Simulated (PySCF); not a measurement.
Gas-phase reaction: Si3O3 + 3 SiH2 = 6 SiH + 3 O

Computed with PySCF and rigid-rotor harmonic-oscillator thermochemistry at 1 bar. † marks an energy on the PBE0/def2-TZVP geometry and frequencies; other levels use their own. MP2 and CCSD(T) freeze the core. 6-31G* has spherical d functions here. Open shells (unrestricted): SiH (multiplicity 2, electronic degeneracy 4), O (multiplicity 3, electronic degeneracy 9); the rest are closed-shell singlets. Spin-orbit splitting is ignored; it lowers the true energy and changes the entropy of SiH, O. B3LYP is the form with VWN-RPA correlation. Si3O3: computed as isolated molecules; such fragments, hydroxides, amides, oligomers or adducts are transient or little studied in the gas. MP2 isn't extrapolated to the basis-set limit; its ΔH°(298 K) is 2752.9 kJ in def2-SVP and 2990.1 kJ in def2-TZVPP. CCSD(T) isn't extrapolated to the basis-set limit; its ΔH°(298 K) is 2617.2 kJ in def2-SVP and 2819.2 kJ in def2-TZVPP. The harmonic model lacks anharmonicity and excited electronic states, which grow with temperature; levels with a mode under 35 cm⁻¹ are left out. Soft modes under 120 cm⁻¹ make the harmonic entropy rough for Si3O3.

ΔH° and ΔS° at 298 K: B3LYP/6-31G* 2734 kJ, 723 J/K; CCSD(T)/def2-SVP† 2617 kJ, 723 J/K; MP2/def2-SVP† 2753 kJ, 723 J/K.

Question: With the heat capacities included, give log10 K (1 bar) at 600, 800, 1000, 1400, 2500 K from B3LYP/6-31G*, CCSD(T)/def2-SVP†, MP2/def2-SVP†.

Answer: 
```csv
T (K),B3LYP/6-31G*,CCSD(T)/def2-SVP†,MP2/def2-SVP†
600,-200.0,-189.8,-201.6
800,-140.3,-132.8,-141.6
1000,-104.6,-98.5,-105.6
1400,-63.8,-59.5,-64.5
2500,-19.1,-16.7,-19.5
```
